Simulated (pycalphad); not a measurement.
Source of the numbers: pycalphad with the COST 507 light-alloy database (1999); pressure 1 atm. No gas phase is included, though pure Zn would boil below 1177 °C. The data set is of 1999 and partly superseded. Kinetics are ignored, which matters at the lower temperatures.

# Cu-9.1Zn (at.%): equilibrium cooling sequence

| T (°C) | phases above | phases below |
|---|---|---|
| 1050.1 | LIQUID | FCC_A1 + LIQUID |
| 1038.1 | FCC_A1 + LIQUID | FCC_A1 |

Changes were sought between steps of 20 K, so a narrower field can be missed.

FCC_A1 is fcc.
